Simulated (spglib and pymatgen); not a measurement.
```cif
data_Ag2In10Te16
_chemical_formula_sum 'In10 Ag2 Te16'
_space_group_name_H-M_alt 'C2'
_space_group_IT_number 5
_space_group_name_Hall 'C 2y'
_cell_length_a 8.96106
_cell_length_b 12.57556
_cell_length_c 8.96478
_cell_angle_alpha 90.000
_cell_angle_beta 90.241
_cell_angle_gamma 90.000
loop_
_atom_site_label
_atom_site_type_symbol
_atom_site_symmetry_multiplicity
_atom_site_Wyckoff_symbol
_atom_site_fract_x
_atom_site_fract_y
_atom_site_fract_z
_atom_site_occupancy
In1 In 2 a 0.00000 0.48882 0.00000 1
In2 In 2 b 0.50000 0.51124 0.50000 1
In3 In 2 b 0.50000 0.99855 0.50000 1
In4 In 4 c 0.23679 0.24950 0.24586 1
Ag1 Ag 2 a 0.00000 0.00165 0.00000 1
Te1 Te 4 c 0.24431 0.86461 0.01933 1
Te2 Te 4 c 0.25436 0.36561 0.52173 1
Te3 Te 4 c 0.02838 0.13537 0.75384 1
Te4 Te 4 c 0.01559 0.63477 0.24815 1
```

**Question.** Compute the powder pattern for Cu Kα radiation (λ = 1.54184 Å).

**Answer.** Simulated powder pattern, Cu Kα, λ = 1.54184 Å (kinematic, ideal powder, no thermal factors, no anomalous dispersion; the 30 strongest lines at most, above 1 %, up to 2θ = 90°):

```
2θ (°)  d (Å)  I/Imax (%)                hkl
------  -----  ----------  -----------------
24.39   3.650         100              (022)
24.39   3.649          99              (220)
25.46   3.499         6.0           (-1 3 1)
25.49   3.494         6.0              (131)
34.86   2.574         6.4        (042)+(240)
40.24   2.241          24              (004)
40.26   2.240          23              (400)
40.37   2.234          48           (-2 4 2)
40.46   2.230          47              (242)
47.54   1.913          15           (-2 2 4)
47.55   1.912          14           (-4 2 2)
47.69   1.907          14              (224)
47.71   1.906          14              (422)
47.91   1.899          28        (260)+(062)
58.10   1.588         7.3           (-4 0 4)
58.36   1.581         6.9              (404)
58.74   1.572         7.0              (080)
64.06   1.454         5.5              (026)
64.08   1.453         5.1              (620)
64.24   1.450         5.5           (-2 6 4)
64.25   1.450         5.2           (-4 6 2)
64.37   1.447         5.3              (264)
64.38   1.447         5.1              (462)
73.17   1.293         6.8           (-2 4 6)
73.19   1.293         6.4           (-6 4 2)
73.35   1.291         6.6              (246)
73.37   1.290         6.1              (642)
73.60   1.287         6.5              (084)
73.61   1.287         6.3              (480)
79.09   1.211         5.2  (0 10 2)+(2 10 0)
```

The structure is the DFT-relaxed one (GGA, GGA+U or r2SCAN) of Materials Project entry mp-1224268. (spglib and pymatgen; tolerance 0.01 Å.)
